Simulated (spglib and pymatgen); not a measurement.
This cell was written in a non-standard basis with a shifted origin.

```
CELL_PARAMETERS angstrom
      6.41870    11.11751     0.00000
    -19.25610    11.11751     4.00226
     12.83740     0.00000     0.00000
ATOMIC_POSITIONS crystal
  As 0.07946 0.71315 0.65151
  As 0.25156 0.71315 0.82361
  As 0.23656 0.21315 0.34731
  As 0.72786 0.71315 0.87101
  As 0.05576 0.21315 0.16651
  As 0.05576 0.21315 0.70691
  As 0.03206 0.71315 0.17521
  As 0.87496 0.21315 0.52811
  As 0.38366 0.71315 0.04311
  As 0.85996 0.71315 0.51941
  As 0.41536 0.21315 0.98771
  As 0.69616 0.21315 0.34731
  Nd 0.72242 0.21315 0.01398
  Nd 0.55576 0.71315 0.53451
  Nd 0.74296 0.71315 0.16011
  Nd 0.38909 0.21315 0.68064
  Nd 0.36856 0.71315 0.34731
  Ni 0.07296 0.71315 0.46621
  Ni 0.25116 0.21315 0.53071
  Ni 0.43456 0.21315 0.16391
  Ni 0.43686 0.71315 0.83011
  Ni 0.03856 0.71315 0.98341
  Ni 0.23916 0.21315 0.96851
  Ni 0.87236 0.21315 0.15191
  Ni 0.27806 0.71315 0.62501
  Ni 0.67696 0.21315 0.54271
  Ni 0.19186 0.71315 0.22841
  Ni 0.05576 0.21315 0.34731
  Ni 0.67466 0.71315 0.71121
  Ni 0.86036 0.21315 0.72611
  Ni 0.83346 0.71315 0.34731
  Ni 0.55576 0.71315 0.06961
  Ni 0.91966 0.71315 0.86451
  Zr 0.62206 0.21315 0.78101
  Zr 0.48946 0.21315 0.34731
  Zr 0.05576 0.21315 0.91361
```

**Question.** Find the space group, the conventional cell and the occupied Wyckoff positions.

**Answer.** Hexagonal, point group -6m2, Pearson symbol hP36; the primitive cell holds 36 atoms. Sites, in one of the equivalent choices of origin:

Space group P-62m (No. 189); a = 12.837 Å, b = 12.837 Å, c = 4.002 Å, α = 90.00°, β = 90.00°, γ = 120.00°

```
atom  site  symmetry       x       y       z
----  ----  --------  ------  ------  ------
Nd      3g       m2m  0.8128  0.8128  0.5000
Nd      2c      -6..  0.3333  0.6667  0.0000
Zr      3f       m2m  0.0000  0.5663  0.0000
Ni      3g       m2m  0.2777  0.2777  0.5000
Ni      6j       m..  0.1954  0.3788  0.0000
Ni      6k       m..  0.1189  0.4828  0.5000
Ni      1a      -62m  0.0000  0.0000  0.0000
As      3f       m2m  0.1808  0.1808  0.0000
As      6k       m..  0.3042  0.4763  0.5000
As      3f       m2m  0.0000  0.3596  0.0000
```

The structure is the DFT-relaxed one (GGA, GGA+U or r2SCAN) of Materials Project entry mp-1202368. (spglib and pymatgen; tolerance 0.01 Å.)
